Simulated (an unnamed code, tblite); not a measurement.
Bond stretch in H2O, SMILES O. The O1–H3 bond (O1 also carries H; H3 carries nothing else) is varied alone, starting from the PBE0/def2-TZVP optimised geometry.

Methods: CASSCF(8,6)/cc-pVTZ (unnamed code); GFN2-xTB, 300 K electronic temperature (tblite); MRCISD+Q = FIC MRCISD+Q on CASSCF(8,6)/cc-pVTZ, frozen core (unnamed code).

Energies relative to the lowest point of each curve near equilibrium, in kcal/mol:

| R / Å | CASSCF(8,6) | GFN2-xTB |
|---|---|---|
| 0.83 | 14.3 | 13.0 |
| 0.91 | 1.8 | 1.5 |
| 0.93 | 0.7 | 0.5 |
| 1.00 | 0.8 | 0.8 |
| 1.05 | 3.7 | 3.4 |
| 1.12 | 10.3 | 9.3 |
| 1.45 | 51.8 | 48.1 |
| 1.56 | 63.9 | 61.3 |
| 1.74 | 79.7 | 80.9 |
| 1.94 | 91.6 | 99.0 |
| 2.58 | 105.3 | 133.6 |
| 2.85 | 106.6 | 140.6 |

Task: Predict the corresponding MRCISD+Q column.

Result: 0.83: 13.8; 0.91: 1.6; 0.93: 0.5; 1.00: 1.0; 1.05: 4.2; 1.12: 11.3; 1.45: 56.3; 1.56: 69.9; 1.74: 88.2; 1.94: 102.3; 2.58: 119.1; 2.85: 120.7 (kcal/mol).
